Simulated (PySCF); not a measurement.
Gas-phase reaction: 6 CH2Cl2 ⇌ C3H8 + 4 H + 3 CCl4

Computed with PySCF and rigid-rotor harmonic-oscillator thermochemistry at 1 bar. The comparison is the NASA 1993 polynomial table, which mixes measured and estimated data. † marks an energy on the PBE0/def2-TZVP geometry and frequencies; other levels use their own. MP2 and CCSD(T) freeze the core. 6-31G* has spherical d functions here. Open shells (unrestricted): H (multiplicity 2); the rest are closed-shell singlets. B3LYP is the form with VWN-RPA correlation. MP2 isn't extrapolated to the basis-set limit. CCSD(T) isn't extrapolated to the basis-set limit.

```csv
level,"ΔH°(298 K), kJ"
table,1052.3
B3LYP/6-31G*,(withheld)
CCSD(T)/def2-TZVPP†,1056.2
HF/6-31G*,991.6
HF/def2-TZVP†,(withheld)
MP2/def2-SVP†,(withheld)
r2SCAN/def2-TZVP†,1031.2
```

**Question.** What belongs in the gaps?

**Answer.** 
- B3LYP/6-31G*, ΔH°(298 K), kJ: 1131.9
- HF/def2-TZVP†, ΔH°(298 K), kJ: 984.3
- MP2/def2-SVP†, ΔH°(298 K), kJ: 889.8
